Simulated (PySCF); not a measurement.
Gas-phase reaction: B3N3Cl3H3 + B2H6 + BCl3 → 6 BCl + 3 NH3

Method: PySCF energies (xtb for GFN2) plus ideal-gas RRHO corrections (1 bar). † marks an energy on the PBE0/def2-TZVP geometry and frequencies; other levels use their own. MP2 freezes the core. 6-31G* has spherical d functions here. All species are closed-shell singlets. B3LYP is the form with VWN-RPA correlation. MP2 isn't extrapolated to the basis-set limit.

```csv
level,"ΔH°(298 K), kJ"
B3LYP/def2-TZVP†,___
BLYP/def2-TZVP†,2228
GFN2-xTB,2434
HF/6-31G*,2306
HF/def2-TZVP†,___
M06-2X/def2-TZVP†,2427
MP2/def2-SVP†,2533
PBE/def2-SVP,___
PBE/def2-TZVP†,2410
PBE0/def2-SVP†,___
```

Q: Complete the blanks.

A: 
- B3LYP/def2-TZVP†, ΔH°(298 K), kJ: 2329
- HF/def2-TZVP†, ΔH°(298 K), kJ: 2183
- PBE/def2-SVP, ΔH°(298 K), kJ: 2554
- PBE0/def2-SVP†, ΔH°(298 K), kJ: 2612
